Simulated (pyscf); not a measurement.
Multi-bond step: HO–Si(OH)(OH)–NH–Si(OH)(OH)–OH + H₂O + H₂O → HO–Si(OH)(OH)–OH + H₂N–Si(OH)(OH)–OH + H₂O

Gas phase, singlet surface, charge 0. Bonds broken: Si2–N5, H17–O18, H20–O21. Bonds formed: Si2–O18, N5–H20, H17–O21. Structures and frequencies: ωB97X-D3(BJ)/def2-SVP in PySCF.

Transition state (Å):

```xyz
22

O     -0.1999     0.6408     3.2524
Si    -0.7028     0.3608     1.6850
O     -1.0184     2.0186     1.3198
O     -2.2671    -0.1115     1.2365
N      0.5161     0.2200     0.3447
Si     0.0191     1.1205    -1.1130
O      0.3207     2.7299    -0.9367
O     -1.5379     0.6960    -1.4244
O      1.0045     0.5520    -2.3095
H      0.1196    -0.1630     3.6735
H     -1.7738     2.3769     1.7977
H     -2.3995    -1.0624     1.1869
H      1.4143     0.5870     0.6713
H     -0.1162     3.0150    -0.1151
H     -2.1146     0.6494    -0.6449
H      1.0981     1.1191    -3.0811
H      0.1647    -2.1239     1.0757
O     -0.3179    -1.5576     2.0456
H     -0.9455    -2.0597     2.5773
H      0.7032    -1.1016     0.0000
O      0.6565    -2.2434     0.0121
H      1.5557    -2.5887     0.0745
```

One imaginary mode, 1102i cm⁻¹; descent along it reached the two sides named, in the forms told below.

```
bond     change  reactant side (Å)  saddle  product side
-------  ------  -----------------  ------  ------------
Si2–N5   breaks              1.740   1.817         1.896
H17–O18  breaks              0.991   1.223         1.755
H20–O21  breaks              0.986   1.143         1.804
Si2–O18   forms                3.2   1.990         1.786
N5–H20    forms              1.857   1.379         1.043
H17–O21   forms              1.690   1.178         0.983
```

Electronic energies relative to the separated reactants (kJ/mol):

```json
[
 {"level": "ωB97X-D3(BJ)/def2-TZVP", "barrier": "15.1", "reaction energy": "-25.8", "reverse barrier": "40.9"},
 {"level": "PBE/def2-TZVP", "barrier": "0.5", "reaction energy": "-40.8", "reverse barrier": "41.3"},
 {"level": "r²SCAN/def2-TZVP", "barrier": "-4.2", "reaction energy": "-40.8", "reverse barrier": "36.6"},
 {"level": "B3LYP-D3(BJ)/def2-TZVP", "barrier": "13.3", "reaction energy": "-33.8", "reverse barrier": "47.1"},
 {"level": "PBE0-D3(BJ)/def2-TZVP", "barrier": "-0.9", "reaction energy": "-31.9", "reverse barrier": "30.9"},
 {"level": "M06-2X/def2-TZVP", "barrier": "5.2", "reaction energy": "-37.9", "reverse barrier": "43.1"},
 {"level": "ωB97M-D3(BJ)/def2-TZVP", "barrier": "15.0", "reaction energy": "-34.9", "reverse barrier": "49.8"},
 {"level": "HF/def2-TZVP", "barrier": "142.9", "reaction energy": "-66.5", "reverse barrier": "209.4"}
]
```

With ωB97M-D3(BJ)/def2-TZVP energies and thermal terms (ideal gas, 1 atm, RRHO with modes under 100 cm⁻¹ raised to 100, one conformer, R ln 2 for chiral ones without a mode under 150 cm⁻¹), in kJ/mol:

```tsv
T (K)	ΔH‡	ΔG‡	ΔH	ΔG
298	14.9	112.0	-35.9	-48.0
600	15.2	210.9	-35.5	-60.5
900	21.3	307.6	-35.1	-73.1
1200	29.4	401.8	-34.8	-85.8
```

On the reactant side the descent ends in a bound adduct, 98.7 kJ/mol under the separated species and 113.8 kJ/mol under the saddle at ωB97X-D3(BJ)/def2-TZVP. On the product side the descent ends in an adduct with a N–Si contact, 27.7 kJ/mol under the separated species and 68.6 kJ/mol under the saddle at ωB97X-D3(BJ)/def2-TZVP. At r²SCAN, PBE0-D3(BJ) the saddle lies under the separated reactants, which points to a path from their complex (located at ωB97X-D3(BJ) alone). What is counted as broken (N–Si) persists as a longer contact in the product adduct; parting that adduct is a step of its own. This is the saddle that the search found; another between the same sides may lie lower.
